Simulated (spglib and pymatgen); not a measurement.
Film: Ni2Ge, Pnma (No. 62), a = 5.0961 Å, b = 3.7879 Å, c = 7.1785 Å, α = β = γ = 90.00°.

Substrate: Pt, Fm-3m (No. 225), a = b = c = 3.9432 Å, α = β = γ = 90.00°; face (001).

How well do low-index faces of Ni2Ge match Pt (001)? Give a small common cell within about 3 % in length and 1 % in angle.

One answer among several that fit: lattice matching after Zur and McGill, cells up to 250 Å², about 3 % in length and 1 % in angle, strain as put on the film; geometry alone, chemistry at the interface ignored.

```tsv
film face	film meshes	substrate meshes	area (Å²)	side 1 (Å)	side 2 (Å)	angle (°)	strain 1 (%)	strain 2 (%)
(100)	6	20	155.5	11.15	13.94	90.0	-1.9	-2.9
(010)	none	–	–	–	–	–	–	–
(001)	5	12	93.3	6.23	15.02	85.2	-1.8	-1.6
(110)	none	–	–	–	–	–	–	–
```

Pt: Coordinates from mp-126 of the Materials Project (computed, not measured).

The structure is the DFT-relaxed one (GGA, GGA+U or r2SCAN) of Materials Project entry mp-17383. Worked out with spglib and pymatgen to 0.01 Å.
